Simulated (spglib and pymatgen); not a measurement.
```xyz
22
Lattice="9.5314 -4.3442 0.0000 9.5314 4.3442 0.0000 -7.8266 0.0000 9.8464" Properties=species:S:1:pos:R:3 pbc="T T T"
Ti     7.5747     4.3212     2.4616
Ti     3.6614    -4.3212     7.3848
Al     4.2483    -2.2406     4.6428
Al     6.9879     2.2406     5.2036
Al    10.9012    -2.2406     0.2804
Al     0.3350     2.2406     9.5660
Br     3.0384    -0.3289     4.4245
Br     8.1978     0.3289     5.4219
Br    12.1110    -0.3289     0.4987
Br    -0.8749     0.3289     9.3477
Br    12.4553     0.1512     4.7757
Br    -1.2192    -0.1512     5.0707
Br     2.6941     0.1512     0.1475
Br     8.5420    -0.1512     9.6989
Br     5.7349    -2.3832     2.7961
Br     5.5013     2.3832     7.0503
Br     9.4146    -2.3832     2.1271
Br     1.8216     2.3832     7.7193
Br     5.4139    -2.3659     6.6893
Br     5.8223     2.3659     3.1570
Br     1.9090    -2.3659     8.0802
Br     9.3271     2.3659     1.7661
```

Task: Determine the space group and list the independent atoms.

Result: Monoclinic, point group 2/m, Pearson symbol mS44; the primitive cell holds 22 atoms. Sites, in one of the equivalent choices of origin:

Space group C2/c (No. 15); a = 19.063 Å, b = 8.688 Å, c = 12.578 Å, α = γ = 90.00°, β = 128.48°

```tsv
atom	site	symmetry	x	y	z
Ti	4e	2	0.0000	0.0027	0.7500
Al	8f	1	0.0835	0.2421	0.0285
Br	8f	1	0.1561	0.4622	0.0507
Br	8f	1	0.1475	0.0174	0.0150
Br	8f	1	0.0826	0.2257	0.2160
Br	8f	1	0.0629	0.2277	0.6794
```

The structure is the DFT-relaxed one (GGA, GGA+U or r2SCAN) of Materials Project entry mp-541826. (spglib and pymatgen; tolerance 0.01 Å.)
